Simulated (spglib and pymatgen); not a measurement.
Space group P6₃/mmc (No. 194); a = b = 5.908 Å, c = 14.426 Å, α = β = 90.00°, γ = 120.00°

| atom | site | symmetry | x | y | z |
|---|---|---|---|---|---|
| Ba | 2b | -6m2 | 0.0000 | 0.0000 | 0.2500 |
| Ba | 4f | 3m. | 0.3333 | 0.6667 | 0.0916 |
| Er | 2a | -3m. | 0.0000 | 0.0000 | 0.0000 |
| Mn | 4f | 3m. | 0.6667 | 0.3333 | 0.1592 |
| O | 12k | .m. | 0.3579 | 0.1790 | 0.0873 |
| O | 6h | mm2 | 0.5228 | 0.0455 | 0.2500 |

Do the factor-group analysis of the Γ-point phonons.

Point group 6/mmm, 30 atoms in the primitive cell, 90 modes. Γ = 5A1g + 2A2g + 6B1g + B2g + 6E1g + 8E2g + A1u + 7A2u + 2B1u + 6B2u + 9E1u + 7E2u. Acoustic: A2u + E1u. IR active: 6A2u + 8E1u. Raman active: 5A1g + 6E1g + 8E2g. Silent: 2A2g + 6B1g + B2g + A1u + 2B1u + 6B2u + 7E2u. (Labels as in phonopy's character tables, standard setting.)

State what symmetry allows for the dielectric, piezoelectric and elastic tensors.


* **Point group**: 6/mmm
* **Centre of inversion**: yes
* **Chiral (Sohncke) group**: no
* **Spontaneous polarisation**: forbidden
* **Dielectric tensor**: 2 independent; non-zero ε11, ε22, ε33
* **Piezoelectric tensor**: all zero
* **Elastic tensor**: 5 independent; non-zero C11, C12, C13, C22, C23, C33, C44, C55, C66

(Cartesian frame: a along x, b in the xy plane; Voigt indices.)

Coordinates from mp-555498 of the Materials Project (computed, not measured). Worked out with spglib and pymatgen to 0.01 Å.
